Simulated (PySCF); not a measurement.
C3H5NO. Atoms are numbered in the order given.

```xyz
10

N      2.5302     0.2501     0.4030
C      1.4773    -0.1329     0.1130
C      0.1342    -0.5704    -0.2373
C     -0.9433     0.4645     0.1146
O     -2.2216    -0.0115    -0.1753
H      0.1099    -0.7893    -1.3184
H     -0.0895    -1.5138     0.2855
H     -0.9087     0.6649     1.1962
H     -0.7165     1.4204    -0.3943
H     -2.3431    -0.0088    -1.1303
```

Coordinates come from a PBE0-D3(BJ)/def2-SVP optimisation. The values are those of a single conformer.

The numbers are results of PBE0/pcSseg-1 in PySCF, not measurements.

GIAO shieldings, no solvent; atoms listed in one row are averaged. δ = σ(ref) − σ: ¹⁵N against NH3 (σ = 267.4 ppm); ¹³C against TMS (σ = 186.3 ppm); ¹⁷O against H2O (σ = 334.2 ppm); ¹H against TMS (σ = 31.56 ppm), references at their B3LYP-D3(BJ)/def2-TZVP geometries, non-relativistic.

**Question.** Estimate the chemical shifts. (An estimate is asked for; the answer gives what the named calculation found.)

**Answer.** 
```tsv
nucleus	atoms	count	δ (ppm)
¹⁵N	N1	1	309.8
¹³C	C2	1	122.6
¹³C	C4	1	64.0
¹³C	C3	1	24.9
¹⁷O	O5	1	40.0
¹H	H8, H9	2	4.05
¹H	H7	1	2.68
¹H	H6	1	2.22
¹H	H10	1	0.36
```
